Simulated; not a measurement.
Input:

Input for the program:
```yaml
crystal:
  periodic: [false, false, false]
  atoms:
    - {symbol: C, position_ang: [-0.20275196, -1.77438383, -0.11775255]}
    - {symbol: C, position_ang: [0.88075420, -1.24765456, -0.99248390]}
    - {symbol: C, position_ang: [1.79426889, -0.19679180, -0.31804729]}
    - {symbol: C, position_ang: [1.16520318, 1.18175422, -0.16155439]}
    - {symbol: S, position_ang: [-0.31328909, 1.29257381, 0.89678671]}
    - {symbol: C, position_ang: [-1.53058218, 0.40034018, -0.12420632]}
    - {symbol: C, position_ang: [-1.52628402, -1.11677877, 0.06779840]}
    - {symbol: H, position_ang: [-0.00995590, -2.68413462, 0.43703197]}
    - {symbol: H, position_ang: [0.46519758, -0.80296856, -1.90540239]}
    - {symbol: H, position_ang: [1.51258501, -2.07901642, -1.31510893]}
    - {symbol: H, position_ang: [2.69798940, -0.08144484, -0.92720771]}
    - {symbol: H, position_ang: [2.10965633, -0.56950852, 0.65886919]}
    - {symbol: H, position_ang: [1.87789430, 1.86778461, 0.29940679]}
    - {symbol: H, position_ang: [0.90741727, 1.59612225, -1.13993264]}
    - {symbol: H, position_ang: [-2.50533770, 0.80653306, 0.14831612]}
    - {symbol: H, position_ang: [-1.35337279, 0.67365638, -1.16597918]}
    - {symbol: H, position_ang: [-2.27000864, -1.54032381, -0.62961663]}
    - {symbol: H, position_ang: [-1.90308800, -1.34679287, 1.06851215]}
basis:
  gaussian:
    orbitals: def2-TZVPD
hamiltonian:
  xc: {name: PBE}
magnetization: {spin_polarized: true, initial_magnetization: 1}
output: {forces: true}
```

Problem. What final total energy does it print?

Solution. -632.99192 Eh (PBE/def2-TZVPD). The basis has 367 functions.

It need not be the lowest isomer of its formula.
